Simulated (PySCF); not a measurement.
Gas-phase reaction: 4 SiH₂(NH₂)₂ + 2 NO = 5 N₂H₂ + 2 H₂O + i-Si₄H₁₀

Computed with PySCF and rigid-rotor harmonic-oscillator thermochemistry at 1 bar. † marks an energy on the PBE0/def2-TZVP geometry and frequencies; other levels use their own. MP2 freezes the core. 6-31G* has spherical d functions here. Open shells (unrestricted): NO (multiplicity 2, electronic degeneracy 4); the rest are closed-shell singlets. Spin-orbit splitting is ignored; it lowers the true energy and changes the entropy of NO. B3LYP is the form with VWN-RPA correlation. No R ln 2 is added for the mirror-image form of SiH₂(NH₂)₂. SiH₂(NH₂)₂: computed as isolated molecules; such fragments, hydroxides, amides, oligomers or adducts are transient or little studied in the gas. MP2 isn't extrapolated to the basis-set limit; its ΔH°(298 K) is 1025.5 kJ in def2-SVP and 1145.7 kJ in def2-TZVPP. The harmonic model lacks anharmonicity and excited electronic states, which grow with temperature; levels with a mode under 35 cm⁻¹ are left out. Internal rotation in SiH₂(NH₂)₂, i-Si₄H₁₀ is treated as a harmonic vibration of one conformer, which makes the entropy rough.

| level | ΔE electronic, kJ | ΔH°(298 K), kJ | ΔS°(298 K), J/K | ΔG°(1800 K), kJ |
|---|---|---|---|---|
| B3LYP/6-31G* | 1017 | 982 | 304 | 503 |
| B3LYP/def2-TZVP† | 1101 | 1070 | 296 | 609 |
| BLYP/def2-TZVP† | 1020 | 990 | 296 | 529 |
| HF/6-31G* | 1148 | 1128 | 301 | 659 |
| M06-2X/def2-TZVP† | 1191 | 1160 | 296 | 699 |
| MP2/def2-SVP† | 1056 | 1026 | 296 | 565 |
| MP2/def2-TZVPP† | 1176 | 1146 | 296 | 685 |
| ωB97X-V/def2-TZVP† | 1130 | 1099 | 296 | 639 |
ΔH° is lowest at B3LYP/6-31G* and highest at M06-2X/def2-TZVP†. No reference value is set beside these.
